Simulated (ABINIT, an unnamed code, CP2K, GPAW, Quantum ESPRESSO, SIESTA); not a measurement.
One structure in several programs: TePd (P1, 4 atoms in the cell)

Self-consistent single point.

```
CELL_PARAMETERS angstrom
      4.18201     0.00000     0.00000
     -2.09101     3.62173     0.00000
      0.00000     0.00000     5.73800
ATOMIC_POSITIONS crystal
  Te 0.32786 0.67168 0.24168
  Te 0.67485 0.32971 0.75134
  Pd 0.99986 0.99754 0.00645
  Pd 0.99743 0.00107 0.50053
```

All programs got the same cell, k-point mesh and kind of occupations (in the unnamed code's words: kpoints.mp_grid.grid = 5 5 3; scf.occupations.method = fermi_dirac; scf.occupations.width = 0.05 eV); potentials, basis and cutoffs are each program's usual ones.

```
code                                                                                                                                      model  pressure (GPa)  largest force (eV/Å)       cutoff
----------------  -----------------------------------------------------------------------------------------------------------------------------  --------------  --------------------  -----------
SIESTA            GGA PBEsol, numerical atomic orbitals DZP, PseudoDojo PBEsol standard norm-conserving potentials (rewritten from UPF to PSML)           -3.43                 0.435  grid 400 Ry
Quantum ESPRESSO                                                                           PBEsol, GBRV 1.5 ultrasoft (PBESOL) pseudopotentials           -2.29                 0.370        40 Ry
ABINIT                                                                                       PBEsol, PAW (JTH v2.0 PBE PAW, files made for PBE)           -2.48                 0.365        48 Ry
CP2K                                                                 PBEsol, GPW, DZVP-MOLOPT-SR-GTH basis, GTH-PBE potentials (GTH_POTENTIALS)            0.02                 0.430  grid 500 Ry
unnamed                                                                                                         PBEsol, PAW files made with PBE           -3.43                 0.339      default
GPAW                                                                                      PBEsol, GPAW PAW datasets PBEsol (made by gpaw-setup)           -3.72                 0.330       600 eV
```

Size of the force on each atom (eV/Å): Sizes of forces hide their directions.

```csv
code,Te1,Te2,Pd3,Pd4
SIESTA,0.435,0.287,0.379,0.115
Quantum ESPRESSO,0.370,0.234,0.315,0.095
ABINIT,0.365,0.229,0.308,0.091
CP2K,0.430,0.285,0.342,0.102
unnamed code,0.339,0.210,0.291,0.093
GPAW,0.330,0.207,0.287,0.093
```

The spread over the programs that give each value: pressure within 3.74 GPa; largest force within 0.105 eV/Å.

The starting cell comes from a database of computed structures (which also holds hypothetical and non-ambient phases and stackings), without a prior relaxation at this level. Its atoms were displaced at random from the sites of space group no. 194. On the unnamed code's run: Spin-orbit coupling is off. Spin polarisation is off. In the base run, with a pressure of about -3 GPa the cell is away from its equilibrium volume at this level. Without a gap this mesh is coarse (it stands for a supercell whose shortest vector is 17 Å).

Why do the programs differ, and what cannot be compared?

Differences of this kind can come from the potentials, where these differ, and from what each basis and cutoff leave unconverged. The valence holds different numbers of electrons (SIESTA 68, Quantum ESPRESSO 44, ABINIT 48, CP2K 48, the unnamed code 68, GPAW 44). The zero of total energies and Fermi levels follows the potentials and each program's conventions, so they are not compared here. SIESTA and CP2K use small atom-centred bases, whose incompleteness enters pressures, forces and empty levels differently from a plane-wave cutoff. The unnamed code's pressure is given at a fixed set of plane waves, as the other plane-wave codes print theirs; with its correction for the finite basis it is -3.39 GPa. In the pressure, CP2K (by 2.98) lies more than 1 GPa from the median of the plane-wave programs. In the force vectors, SIESTA (by 0.085) and CP2K (by 0.080) lie more than 0.08 eV/Å from the median of the plane-wave programs.

The shared mesh is coarse (it stands for a supercell whose shortest vector is 17 Å), so the values are not converged in it.

Left out of this page: Elk and FLEUR (not drawn, or without a comparable value).

Keys are those of the unnamed code.
